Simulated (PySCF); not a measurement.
Gas-phase reaction: 3 H2SiNH = N2 + trisilylamine

Energies from PySCF, thermal terms from the rigid-rotor harmonic-oscillator model, ideal gas at 1 bar. † marks an energy on the PBE0/def2-TZVP geometry and frequencies. CCSD(T) freezes the core. All species are closed-shell singlets. B3LYP is the form with VWN-RPA correlation. H2SiNH: computed as isolated molecules; such fragments, hydroxides, amides, oligomers or adducts are transient or little studied in the gas. CCSD(T) isn't extrapolated to the basis-set limit. Warning, large T1 diagnostic: H2SiNH (CCSD(T)/def2-SVP†).

r2SCAN/def2-TZVP† gives ΔH°(298 K) = -558 kJ.

Question: What do CCSD(T)/def2-SVP†, B3LYP/def2-TZVP†, PBE0/def2-SVP† give?

Answer: CCSD(T)/def2-SVP†: -631 kJ; B3LYP/def2-TZVP†: -541 kJ; PBE0/def2-SVP†: -595 kJ. For scale, ΔH°(298 K) is -558 kJ at this level, -592 kJ at ωB97M-V/def2-TZVP†, and runs from -738 to -489 kJ over the 17 levels computed.
